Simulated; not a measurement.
Molecule: sum formula MoOH, net charge 0, sextet state. The spin state was set by rule; other spins were not relaxed. SMILES: [OH][Mo]
Coordinates optimised at B3LYP-D3(BJ)/def2-TZVP:
```xyz
3

Mo    -0.0308    -0.0098    -0.3489
O      0.0488     0.0496     1.5788
H      0.9042     0.0159     2.0233
```
Charge 0, spin multiplicity 6.

Wanted: atomisation energy (electronic, to ground-state atoms), in kcal/mol. Cores are frozen in the correlated levels unless marked. UHF or UKS for open shells. No spin-orbit coupling. The frozen core is the preceding noble-gas configuration, with the filled d and f shells of earlier blocks. Past Kr the def2 sets carry scalar-relativistic core potentials. The coupled-cluster limit lacks core correlation, which all-electron functionals hold. Basis-set limits of correlation are two-point, X^-3; Hartree-Fock from the larger set.

| level | program | atomisation energy (kcal/mol) |
|---|---|---|
| BLYP-D4/def2-TZVPD | unnamed code + dftd4 | ___ |
| PBE0/def2-SVP | unnamed code | 185.8 |
| PBE0-D3(BJ)/def2-TZVPD | unnamed code + dftd3 | 187.2 |
| PBE0-D4/def2-TZVP | unnamed code + dftd4 | 186.4 |
| BHLYP-D3(BJ)/def2-TZVPD | unnamed code + dftd3 | 179.2 |
| BHLYP/def2-TZVPD | unnamed code | 177.9 |
| r2SCANh-D4/def2-TZVPD | unnamed code + dftd4 | ___ |
| HSE06-D3(BJ)/def2-TZVPD | unnamed code + dftd3 | 187.2 |
| wB97X/def2-TZVPD | unnamed code | 196.6 |
| B2GP-PLYP-D4/def2-TZVPD | unnamed code + dftd4 | ___ |
| B2PLYP-D3(BJ)/def2-TZVPD | unnamed code + dftd3 | 192.4 |
| SCS-MP2/def2-SVP | unnamed code | 177.3 |
| CCSD/def2-SVP | unnamed code | ___ |
| CCSD(T)/CBS(def2-TZVPPD,def2-QZVPPD) | unnamed code | 191.4 |

Problem. Some entries are withheld; supply them.

Solution. 
- BLYP-D4/def2-TZVPD, atomisation energy (kcal/mol): 202.2
- r2SCANh-D4/def2-TZVPD, atomisation energy (kcal/mol): 187.0
- B2GP-PLYP-D4/def2-TZVPD, atomisation energy (kcal/mol): 189.6
- CCSD/def2-SVP, atomisation energy (kcal/mol): 168.2
